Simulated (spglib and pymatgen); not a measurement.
Total pair distribution g(r) of the ideal crystal, all pairs weighted alike, broadened by a Gaussian of σ = 0.08 Å:

```
r (Å) | g(r)
      2.6 |  0.00
      2.7 |  0.05
      2.8 | #### 0.62
      2.9 | ############# 1.83
      3.0 | ########### 1.63
      3.1 | ############## 2.05
      3.2 | ############## 2.00
      3.3 | ##### 0.76
      3.4 | ### 0.40
      3.5 | ####### 1.07
      3.6 | ############# 1.92
      3.7 | ############################## 4.34
      3.8 | ######################## 3.43
      3.9 | ######### 1.30
      4.0 | #### 0.65
      4.1 | # 0.17
      4.2 | #### 0.54
      4.3 | ######## 1.16
      4.4 | ######## 1.13
      4.5 | ###### 0.94
      4.6 | ## 0.30
      4.7 | ## 0.28
      4.8 | #### 0.52
      4.9 | ####### 0.99
      5.0 | ##### 0.77
      5.1 | ## 0.35
      5.2 | ##### 0.75
      5.3 | ######## 1.22
      5.4 | ###### 0.89
      5.5 | ##### 0.77
      5.6 | ####### 0.94
      5.7 | ########### 1.52
      5.8 | ########## 1.42
      5.9 | ######## 1.13
      6.0 | ##### 0.79
```

Question: Pick the candidate that matches the pair distribution.
A. K16Tl22Pd, R32, hexagonal axes (No. 155), a = b = 10.3175 Å, c = 52.5125 Å, α = β = 90.00°, γ = 120.00°
B. K8Tl10Zn, P4/nnc, origin choice 1 (No. 126), a = b = 10.3360 Å, c = 13.8500 Å, α = β = γ = 90.00°
C. Tl(ZnSb)2, I4cm (No. 108), a = b = 8.5243 Å, c = 7.4891 Å, α = β = γ = 90.00°
D. K5Tl3O, Cmcm (No. 63), a = 8.3614 Å, b = 32.8513 Å, c = 8.8162 Å, α = β = γ = 90.00°

Answer: B, K8Tl10Zn, P4/nnc, origin choice 1 (No. 126), a = b = 10.3360 Å, c = 13.8500 Å, α = β = γ = 90.00°

Other candidates: Tl(ZnSb)2, DFT-relaxed, Materials Project mp-29740; K16Tl22Pd, DFT-relaxed, Materials Project mp-1224669; K5Tl3O, DFT-relaxed, Materials Project mp-555531.

The structure is the DFT-relaxed one (GGA, GGA+U or r2SCAN) of Materials Project entry mp-1204657. Worked out with spglib and pymatgen to 0.01 Å.
